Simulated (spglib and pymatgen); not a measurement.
**ReTc₃ structure problem**

An unreduced description of a crystal follows.

```
CELL_PARAMETERS angstrom
      5.49178     0.00000    -4.40553
      2.74589    -4.75602     4.40553
     -2.74589    -4.75602     4.40553
ATOMIC_POSITIONS crystal
  Re 0.69533 0.57727 0.46873
  Re 0.52867 0.41061 0.96873
  Tc 0.19507 0.57779 0.96795
  Tc 0.19507 0.07702 0.46873
  Tc 0.52815 0.91087 0.46795
  Tc 0.02893 0.41009 0.46950
  Tc 0.69585 0.07702 0.96950
  Tc 0.02893 0.91087 0.96873
```

Reduce this cell to its standard setting and name the space group.

Hexagonal, point group 6/mmm, Pearson symbol hP8; the primitive cell holds 8 atoms. Sites, in one of the equivalent choices of origin:

Space group P6₃/mmc (No. 194); a = b = 5.4918 Å, c = 4.4055 Å, α = β = 90.00°, γ = 120.00°

```
atom  site  symmetry       x       y       z
----  ----  --------  ------  ------  ------
Tc      6h       mm2  0.1669  0.3339  0.2500
Re      2d      -6m2  0.6667  0.3333  0.2500
```

Coordinates from mp-974492 of the Materials Project (computed, not measured). (spglib and pymatgen; tolerance 0.01 Å.)
